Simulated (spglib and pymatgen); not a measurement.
Film: HoSbRh, Pnma (No. 62), a = 7.1166 Å, b = 4.5375 Å, c = 7.7719 Å, α = β = γ = 90.00°.

Substrate: Ge, Fd-3m, origin choice 1 (No. 227), a = b = c = 5.6749 Å, α = β = γ = 90.00°; face (111).

Problem. Find a small coincidence cell for low-index faces of HoSbRh on Ge (111), and its misfit.

Solution. This is not unique; one that fits is lattice matching after Zur and McGill, cells up to 250 Å², about 3 % in length and 1 % in angle, strain as put on the film; geometry alone, chemistry at the interface ignored.

```csv
film face,film meshes,substrate meshes,area (Å²),side 1 (Å),side 2 (Å),angle (°),strain 1 (%),strain 2 (%)
(100),none,–,–,–,–,–,–,–
(010),none,–,–,–,–,–,–,–
(001),7,16,223.1,6.95,32.10,90.0,-2.3,+1.1
(110),none,–,–,–,–,–,–,–
```

Ge: The structure is the DFT-relaxed one (GGA, GGA+U or r2SCAN) of Materials Project entry mp-32.

Structure: Materials Project mp-1212118, relaxed with DFT. Worked out with spglib and pymatgen to 0.01 Å.
